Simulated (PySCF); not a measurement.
Gas-phase reaction: AlH3 + 2 Cl + NH3 → AlCl2NH2 + 4 H

Energies from PySCF, thermal terms from the rigid-rotor harmonic-oscillator model, ideal gas at 1 bar. † marks an energy on the PBE0/def2-TZVP geometry and frequencies; other levels use their own. CCSD(T) freezes the core. 6-31G* has spherical d functions here. Open shells (unrestricted): Cl (multiplicity 2, electronic degeneracy 6), H (multiplicity 2); the rest are closed-shell singlets. Spin-orbit splitting is ignored; it lowers the true energy and changes the entropy of Cl. B3LYP is the form with VWN-RPA correlation. AlH3, AlCl2NH2: computed as isolated molecules; such fragments, hydroxides, amides, oligomers or adducts are transient or little studied in the gas. CCSD(T) isn't extrapolated to the basis-set limit; its ΔH°(298 K) is 73.1 kJ in def2-SVP and 68.0 kJ in def2-TZVPP. The harmonic model lacks anharmonicity and excited electronic states, which grow with temperature; levels with a mode under 35 cm⁻¹ are left out.

ΔH° and ΔS° at 298 K: B3LYP/6-31G* 110 kJ, 46 J/K; CCSD(T)/def2-SVP† 73 kJ, 45 J/K; HF/6-31G* 24 kJ, 43 J/K.

Problem. With the heat capacities included, give log10 K (1 bar) at 500, 800, 1600, 1800, 2500 K from B3LYP/6-31G*, CCSD(T)/def2-SVP†, HF/6-31G*.

Solution. 
| T (K) | B3LYP/6-31G* | CCSD(T)/def2-SVP† | HF/6-31G* |
|---|---|---|---|
| 500 | -8.8 | -5.0 | 0.0 |
| 800 | -3.9 | -1.5 | 1.6 |
| 1600 | 0.8 | 1.9 | 3.4 |
| 1800 | 1.3 | 2.4 | 3.7 |
| 2500 | 2.7 | 3.4 | 4.4 |
